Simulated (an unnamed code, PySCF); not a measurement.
A series of C-H bond dissociation energy values:

A. FC(F)CC(F)(F)F [1,1,1,3,3-pentafluoropropane] → F[C](F)CC(F)(F)F + H atom
B. CC1CCCC1 -> [CH2]C1CCCC1 + H atom
C. C[C@H](Cl)CCCl -> C[C](Cl)CCCl + H atom
D. C[SiH2]B(O)O -> [CH2][SiH2]B(O)O + H atom
E. C[C@@H]1CC[C@H](C)C1 -> C[C@@H]1C[CH][C@H](C)C1 + H atom

Quantity: bond dissociation energy (enthalpy at 298 K, with B3LYP-D3(BJ) rigid-rotor harmonic-oscillator terms), kcal/mol. Structures are relaxed separately at B3LYP-D3(BJ)/def2-TZVP in the unnamed code, one conformer each, not searched for the lowest. Frequencies are from the unnamed code or PySCF. Valence correlation only, unless marked. UHF or UKS for open shells. No spin-orbit coupling. No relativistic terms. CBS(X,Y): correlation extrapolated as X^-3; Hartree-Fock from the larger set. The bracket is a focal-point correction in the basis named.

```csv
,HF/cc-pV(D+d)Z (unnamed code),RI-HF/cc-pV(Q+d)Z (unnamed code),BLYP-D3(BJ)/def2-TZVPD (unnamed code + dftd3),"RI-MP2/CBS(cc-pV(T+d)Z,cc-pV(Q+d)Z)+[CCSD(T)-MP2]/cc-pV(T+d)Z (unnamed code)"
A,77.5,76.9,96.5,103.2
B,75.4,75.5,97.4,102.0
C,72.2,72.5,91.1,97.6
D,73.5,73.6,96.6,100.9
E,70.2,70.7,91.8,97.1
```
